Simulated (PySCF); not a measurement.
Gas-phase reaction: 3 SiOCl2 + 4 F ⇌ 2 SiCl3F + SiF2 + O3

Energies from PySCF, thermal terms from the rigid-rotor harmonic-oscillator model, ideal gas at 1 bar. † marks an energy on the PBE0/def2-TZVP geometry and frequencies. Open shells (unrestricted): F (multiplicity 2); the rest are closed-shell singlets. Spin-orbit splitting is ignored; it lowers the true energy and changes the entropy of F. SiOCl2: computed as isolated molecules; such fragments, hydroxides, amides, oligomers or adducts are transient or little studied in the gas. Strong static correlation: O3.

HF/def2-TZVP† gives ΔH°(298 K) = -591 kJ.

Question: What do r2SCAN/def2-TZVP†, PBE/def2-TZVP†, PBE0/def2-QZVP† give?

Answer: r2SCAN/def2-TZVP†: -1198 kJ; PBE/def2-TZVP†: -1286 kJ; PBE0/def2-QZVP†: -1173 kJ. For scale, ΔH°(298 K) is -591 kJ at this level, -1197 kJ at ωB97M-V/def2-TZVP†, and runs from -1576 to -557 kJ over the 20 levels computed.
